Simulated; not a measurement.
We look at the formation energy of BeSe (wurtzite, P6₃mc) from the elements. Reaction: Se (P3₁21) + Be (hcp) → BeSe (wurtzite). A negative value means that the right-hand side lies lower. The value is per atom of the solid.

BeSe (wurtzite, P6₃mc), 4 atoms in the cell; this is a structure built by hand that this text hasn't matched to a measured one, k-point mesh 12×12×6 on the run's own vectors.
```xyz
4
Lattice="3.6005 0.0000 0.0000 -1.8002 3.1181 0.0000 0.0000 0.0000 5.9438" Properties=species:S:1:pos:R:3 pbc="T T T"
Be     1.8002     1.0394    -0.0039
Be     0.0000     2.0787     2.9680
Se     1.8002     1.0394     3.7200
Se     0.0000     2.0787     0.7481
```

Se (P3₁21), 3 atoms in the cell, k-point mesh 12×12×8 on the run's own vectors. Conventional cell: a = 4.0658 Å, b = 4.0658 Å, c = 5.1300 Å, α = 90.00°, β = 90.00°, γ = 120.00°.

Be (hcp, P6₃/mmc), 2 atoms in the cell, k-point mesh 30×30×16 on the run's own vectors. Conventional cell: a = b = 2.2155 Å, c = 3.4960 Å, α = β = 90.00°, γ = 120.00°.

All numbers come from an electronic-structure code, plane waves with PAW, its PAW set soft_1, cutoff 420 eV. The structures are at rest with PBE+D3(BJ); other levels are single points on them. HSE06 runs on coarser k-point meshes, mended by the PBE difference between the two meshes. Some cells are metallic or hold partly filled levels, where a hybrid on a coarse mesh is less sure. Neutral cells; Fermi-Dirac smearing of at most 0.10 eV in the solids, energies taken to zero width. The lattices are those relaxed with PBE+D3(BJ), so at other levels the solids can be strained, which adds to the spread. A dispersion term (D3(BJ), or D4 for r2SCAN) was computed beside these levels and is taken off wherever the name lacks it. Space groups of crystals are read within 0.01 Å. No zero-point or thermal terms.

Task: What value does PBE give?

Result: -0.80 eV/atom, for Se (P3₁21) + Be (hcp) → BeSe (wurtzite).

Task: How does the value move with the functional?

Result: 
| Method | value (eV/atom) | less PBE |
|---|---|---|
| HSE06 | -0.97 | -0.17 |

The levels shown span 0.17 eV/atom, from HSE06 (-0.97) to PBE (-0.80).
